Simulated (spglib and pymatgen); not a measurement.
Simulated powder pattern, Cu Kα1, λ = 1.54056 Å (kinematic, ideal powder, no thermal factors, no anomalous dispersion; the 14 strongest lines at most, above 1 %, up to 2θ = 90°):

```json
[
 {"2θ (°)": "18.20", "I/Imax (%)": "22"},
 {"2θ (°)": "25.95", "I/Imax (%)": "61"},
 {"2θ (°)": "26.65", "I/Imax (%)": "38"},
 {"2θ (°)": "26.85", "I/Imax (%)": "100"},
 {"2θ (°)": "28.77", "I/Imax (%)": "21"},
 {"2θ (°)": "31.45", "I/Imax (%)": "22"},
 {"2θ (°)": "31.97", "I/Imax (%)": "24"},
 {"2θ (°)": "37.77", "I/Imax (%)": "12"},
 {"2θ (°)": "39.76", "I/Imax (%)": "13"},
 {"2θ (°)": "41.07", "I/Imax (%)": "12"},
 {"2θ (°)": "43.54", "I/Imax (%)": "15"},
 {"2θ (°)": "46.93", "I/Imax (%)": "12"},
 {"2θ (°)": "50.34", "I/Imax (%)": "19"},
 {"2θ (°)": "53.93", "I/Imax (%)": "13"}
]
```

To which candidate does the pattern belong?
A) CsMgPO4, Pnma (No. 62), a = 9.0612 Å, b = 5.5936 Å, c = 9.8996 Å, α = β = γ = 90.00°
B) CsPPbO4, Pnma (No. 62), a = 10.0839 Å, b = 5.8016 Å, c = 9.1627 Å, α = β = γ = 90.00°
C) RbMgPO4, Pnma (No. 62), a = 8.9202 Å, b = 5.5167 Å, c = 9.9271 Å, α = β = γ = 90.00°
D) CsP2H3O6, P-1 (No. 2), a = 7.4929 Å, b = 7.7050 Å, c = 7.9766 Å, α = 87.72°, β = 64.76°, γ = 61.34°

A, CsMgPO4, Pnma (No. 62), a = 9.0612 Å, b = 5.5936 Å, c = 9.8996 Å, α = β = γ = 90.00°

Other candidates: CsPPbO4, DFT-relaxed, Materials Project mp-1192530; RbMgPO4, DFT-relaxed, Materials Project mp-1193749; CsP2H3O6, DFT-relaxed, Materials Project mp-1191996.

Coordinates from mp-18329 of the Materials Project (computed, not measured). By spglib and pymatgen, symprec 0.01 Å.
